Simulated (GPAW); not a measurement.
GPAW run on Si (Fd-3m, 2 atoms in the cell): self-consistent single point.

Level of theory: PBEsol, GPAW PAW datasets PBEsol (made by gpaw-setup) (plane waves; GPAW).

```xyz
2
Lattice="0.0000 2.7155 2.7155 2.7155 0.0000 2.7155 2.7155 2.7155 0.0000" Properties=species:S:1:pos:R:3 pbc="T T T"
Si     0.0000     0.0000     0.0000
Si     1.3578     1.3578     1.3578
```

Reference input (self-consistent single point, DFT PBE, plane waves, GPAW PAW datasets PBE (gpaw-data 1.0.1)): mode = pw; ecut = 600 eV; xc = PBE; kpts = 7 7 7; mesh shift (steps) = 0 0 0; occupations.name = fermi-dirac; occupations.width = 0.01 eV; nbands = -8; convergence.density = 1e-05 e/electron; convergence.energy = 1e-05 eV/electron; convergence.bands = -6; symmetry.symmorphic = false. This run's input differs from it in these lines:

```diff
@@ -13,3 +13,3 @@
 calc = GPAW(mode=PW(600),
-            xc='PBE',
+            xc='PBEsol',
             kpts=(7, 7, 7),
```

Its files differ too (potentials: GPAW PAW datasets PBEsol (made by gpaw-setup)).

Log, with long lists cut:

```
     iter     time        total  log10-change:
                         energy   eigst   dens
iter:   1 --:--:--   -11.610994   +0.61
iter:   2 --:--:--   -11.598645   -0.97  -0.79
iter:   3 --:--:--   -11.505088   -1.60  -0.81
iter:   4 --:--:--   -11.469636   -3.03  -1.31
iter:   5 --:--:--   -11.473417   -3.11  -1.60
iter:   6 --:--:--   -11.469729   -3.73  -1.80
iter:   7 --:--:--   -11.469728   -5.72  -3.03
iter:   8 --:--:--   -11.469743c  -6.12  -2.99
iter:   9 --:--:--   -11.469742c  -7.30  -3.54
iter:  10 --:--:--   -11.469742c  -9.00c -4.10
iter:  11 --:--:--   -11.469742c  -8.22c -4.14
iter:  12 --:--:--   -11.469742c  -9.62c -5.27c
Converged after 12 iterations.

Dipole moment: (-2.944976, -2.944976, -2.944976) |e|*Ang

Energy contributions relative to reference atoms: (reference = -15743.393420)

Kinetic:        +15.404526
Potential:      -13.610352
External:        +0.000000
XC:             -13.240472
Entropy (-ST):   -0.000000
Local:           -0.023444
SIC:             +0.000000
--------------------------
Free energy:    -11.469742
Extrapolated:   -11.469742

Showing only first 2 kpts
 Kpt  Band  Eigenvalues  Occupancy
  0     2      5.26657    2.00000
  0     3      5.26657    2.00000
  0     4      7.78608    0.00000
  0     5      7.78608    0.00000

  1     2      4.27992    2.00000
  1     3      4.27992    2.00000
  1     4      7.07700    0.00000
  1     5      9.20638    0.00000

Fermi level: 5.50380

Gap: 0.460 eV
Transition (v -> c):
   [... lines left out ...]
Direct/indirect transitions are different
Direct gap: 2.520 eV
Transition at: (s=0, k=0, n=3, [0.00, 0.00, 0.00])
Energy (eV): -11.469742

Forces in eV/Ang:
  0 Si   -0.00000   -0.00000    0.00000
  1 Si    0.00000    0.00000   -0.00000

Stress tensor:
    -0.002571     0.000000     0.000000
     0.000000    -0.002571     0.000000
     0.000000     0.000000    -0.002571
Stress (GPa, Voigt): [-0.4119 -0.4119 -0.4119  0.      0.      0.    ]
```

The run converged in 12 iterations. GPAW prints stress with tension positive. Against the reference run the pressure goes from 2.31 to 0.41 GPa and the gap on the mesh goes from 0.569 to 0.460 eV.

The starting cell has typed, rounded lattice constants, without a prior relaxation at this level.
